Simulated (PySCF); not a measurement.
Gas-phase reaction: BH2 + C3H7 (i-propyl) ⇌ B(CH3)3

Method: PySCF energies plus ideal-gas RRHO corrections (1 bar). S°(298 K) at PBE0/def2-TZVP differs from the NASA 1993 table for BH2 (+14 J/mol/K); whether the harmonic model or the table's entry is off was not settled. † marks an energy on the PBE0/def2-TZVP geometry and frequencies; other levels use their own. MP2 freezes the core. 6-31G* has spherical d functions here. Open shells (unrestricted): BH2 (multiplicity 2), C3H7 (i-propyl) (multiplicity 2); the rest are closed-shell singlets. Methyl groups turn as free rotors in B(CH3)3. MP2 isn't extrapolated to the basis-set limit; its ΔH°(298 K) is -520.4 kJ in def2-SVP and -533.5 kJ in def2-TZVPP. The harmonic model lacks anharmonicity and excited electronic states, which grow with temperature; levels with a mode under 35 cm⁻¹ are left out. Internal rotation in C3H7 (i-propyl) is treated as a harmonic vibration of one conformer, which makes the entropy rough.

ΔH° and ΔS° at 298 K: HF/6-31G* -392 kJ, -167 J/K; HF/def2-TZVP† -392 kJ, -170 J/K; MP2/def2-SVP† -520 kJ, -170 J/K; PBE0/def2-QZVP† -514 kJ, -170 J/K.

With the heat capacities included, give log10 K (1 bar) at 500, 600, 1200, 1600, 2000 K from HF/6-31G*, HF/def2-TZVP†, MP2/def2-SVP†, PBE0/def2-QZVP†.


```tsv
T (K)	HF/6-31G*	HF/def2-TZVP†	MP2/def2-SVP†	PBE0/def2-QZVP†
500	32.1	32.0	45.4	44.7
600	25.3	25.1	36.3	35.7
1200	8.0	7.9	13.4	13.2
1600	3.7	3.6	7.7	7.5
2000	1.1	1.0	4.3	4.1
```
